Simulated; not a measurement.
The gradient vanishes at this geometry of [C4H11Ge]+ (point group C1).

```xyz
16

C     -1.5104    -0.3433     1.2135
C     -0.2527    -0.4595     0.3560
C     -0.5510    -0.2042    -1.1314
C      0.8563     0.5363     0.7850
Ge     1.9106     0.5464    -0.8473
H     -2.2660    -1.0762     0.8948
H     -1.9531     0.6609     1.1376
H     -1.2830    -0.5386     2.2702
H      0.1509    -1.4815     0.4522
H     -0.9662     0.7960    -1.3223
H      0.3752    -0.3186    -1.8052
H     -1.2016    -0.9592    -1.5996
H      1.4327     0.2167     1.6624
H      0.4639     1.5492     0.9563
H      2.0358     1.7589    -1.7903
H      2.7587    -0.6833    -1.2320
```
Charge +1, spin multiplicity 1.

Question: Is this stationary point a minimum or a saddle point for PBE/def2-TZVP, unrestricted? Give the evidence from the Hessian.

Answer: Minimum. Vibrational wavenumbers (cm⁻¹): 99, 186, 232, 275, 290, 382 (the lowest ones). No other multiplicity that converged ends lower. At this point <S²> = 0.00.
